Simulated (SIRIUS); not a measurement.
Input and output of a self-consistent single point for a (001) slab of PbS (cut from a parent of space group no. 63; 8 atoms in the cell) (SIRIUS).

All values come from this method and carry its errors: LDA (PW92), PseudoDojo 0.4 standard norm-conserving LDA (tails mended) pseudopotentials (plane waves; SIRIUS).

```yaml
crystal:
  lattice:
    - [6.34207, 0.00000, 0.00000]
    - [-11.31985, 3.92983, 0.00000]
    - [0.00000, 0.00000, 16.41900]
  atoms:
    - { symbol: Pb, position: [0.00000, 0.13056, 0.43484] }
    - { symbol: Pb, position: [0.00000, 0.86944, 0.30452] }
    - { symbol: Pb, position: [0.00000, 0.13056, 0.69547] }
    - { symbol: Pb, position: [0.00000, 0.86944, 0.56516] }
    - { symbol: S, position: [0.00000, 0.35480, 0.43484] }
    - { symbol: S, position: [0.00000, 0.64520, 0.30452] }
    - { symbol: S, position: [0.00000, 0.35480, 0.69547] }
    - { symbol: S, position: [0.00000, 0.64520, 0.56516] }
```

Reference input (self-consistent single point, DFT, LDA (PW92), plane waves, PseudoDojo 0.4 standard norm-conserving LDA (tails mended) pseudopotentials): parameters.ngridk = 5 5 1; parameters.xc_functionals = [XC_LDA_X, XC_LDA_C_PW]; parameters.gk_cutoff = 7.483 1/bohr; parameters.pw_cutoff = 14.967 1/bohr; parameters.smearing = fermi_dirac; parameters.smearing_width = 0.00367493 Ha; potentials = PseudoDojo 0.4 standard norm-conserving LDA (tails mended) pseudopotentials; parameters.electronic_structure_method = pseudopotential; parameters.num_bands = 48; parameters.num_mag_dims = 0; parameters.num_dft_iter = 100; parameters.energy_tol = 1e-07 Ha. This run's input differs from it in these lines:

```diff
@@ -14,4 +14,4 @@
     "xc_functionals": ["XC_LDA_X", "XC_LDA_C_PW"],
-    "gk_cutoff": 7.483,
-    "pw_cutoff": 14.967,
+    "gk_cutoff": 5.797,
+    "pw_cutoff": 11.594,
     "ngridk": [5, 5, 1],
```

The program printed (abridged):

```
[find] density tolerance         : 1e-06
[find] total energy tolerance    : 1e-07
[find] iter_solver_tol (initial) : 0.01
[find] iter_solver_tol (target)  : 1e-13
[find] num_dft_iter              : 100
Charges and magnetic moments
--------------------------------------------------------------------------------
total charge          : 80.000000
[find] | SCF iteration   0 out of 100|
[diagonalize] iterative solver tolerance (occupied, empty): 0.01 0.01
[diagonalize] average number of iterations: 2
[find] Charges and magnetic moments
[find] total charge          : 80.000000
[find] Energy
[find] smearing (-TS)                 :      -0.00000135
   [... lines left out ...]

[find] Charges and magnetic moments
[find] total charge          : 80.000000
[find] Energy
[find] smearing (-TS)                 :      -0.00052247
[find] Total energy                   :    -324.99764872 (Ha),    -649.99529744 (Ry)
[find] Free energy (E-TS)             :    -324.99817119 (Ha),    -649.99634238 (Ry)
[find] band gap (eV)                  :       0.65085347
[find] Efermi                         :       0.07059995
[find] iteration : 18, RMS (target) : 2.7140e-07 (1.0000e-06) , energy difference (target) : -4.3332e-10 (1.0000e-07)
[find] bands are converged : true
[find] iterative solver converged : true
[find] converged after 19 SCF iterations!
[find] Charges and magnetic moments
[find] total charge          : 80.000000
[find] Energy
[find] smearing (-TS)                 :      -0.00052247
[find] Total energy                   :    -324.99764872 (Ha),    -649.99529744 (Ry)
[find] Free energy (E-TS)             :    -324.99817119 (Ha),    -649.99634238 (Ry)
[find] band gap (eV)                  :       0.65085347
[find] Efermi                         :       0.07059995
[ground_state] === stress tensor components [kbar] ===
[ground_state] === stress_total ===
[ground_state]   257.489999   -1.300836    9.529484
[ground_state]    -1.300836  254.194533   -3.308283
[ground_state]     9.529484   -3.308283  257.509332
[ground_state] ==== total Forces in Ha/bohr =====
   [... lines left out ...]
[ground_state] atom:    3, force:      -0.0026439      0.0009179      0.0198754
[ground_state] atom:    4, force:      -0.0064914      0.0022536     -0.0157934
[ground_state] atom:    5, force:      -0.0081894      0.0028431      0.0130472
[ground_state] atom:    6, force:       0.0081902     -0.0028433     -0.0130521
[ground_state] atom:    7, force:       0.0064909     -0.0022534      0.0157963
```

The run converged in 19 iterations. SIRIUS prints the stress tensor with tension positive. Against the reference run the free energy goes up by 1.13 eV/atom and the largest force hardly changes (1.469 to 1.476 eV/Å).

Spin-orbit coupling is left out, which matters for bands and gaps with elements this heavy. Forces above 1 eV/Å remain at this geometry. No dipole correction was used; where the two faces of such a cut differ, images can couple through a dipole. This run is one point of a test of settings, so its values need not be converged; read them against the reference run alone. The bare cut can leave dangling bonds, and the run has no spin polarisation, so a lower magnetic or reconstructed surface may exist.

Cost on one core: about 8 core-minutes (a rough figure).

The gap that the log prints is read on the run's mesh, which can miss the band edges or a crossing.

“Tails mended”: in these copies of the files the far tail of each local potential was reset to the Coulomb form.
